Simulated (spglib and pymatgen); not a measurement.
Film: Nd3Tl5, Cmcm (No. 63), a = 10.2818 Å, b = 8.3594 Å, c = 10.6274 Å, α = β = γ = 90.00°.

Substrate: GaAs, F-43m (No. 216), a = b = c = 5.7502 Å, α = β = γ = 90.00°; face (111).

Find a small coincidence cell for low-index faces of Nd3Tl5 on GaAs (111), and its misfit.

This is not unique; one that fits is lattice matching after Zur and McGill, cells up to 250 Å², about 3 % in length and 1 % in angle, strain as put on the film; geometry alone, chemistry at the interface ignored.

```csv
film face,film meshes,substrate meshes,area (Å²),side 1 (Å),side 2 (Å),angle (°),strain 1 (%),strain 2 (%)
(100),2,12,171.8,8.13,21.13,90.0,-2.7,-0.6
(010),2,15,214.8,14.66,14.66,87.8,-0.9,-0.9
(001),4,12,171.8,8.13,21.13,90.0,-2.7,+2.7
(110),none,–,–,–,–,–,–,–
```

GaAs: Coordinates from mp-2534 of the Materials Project (computed, not measured).

The structure is the DFT-relaxed one (GGA, GGA+U or r2SCAN) of Materials Project entry mp-1189917. Analysis: spglib and pymatgen, 0.01 Å.
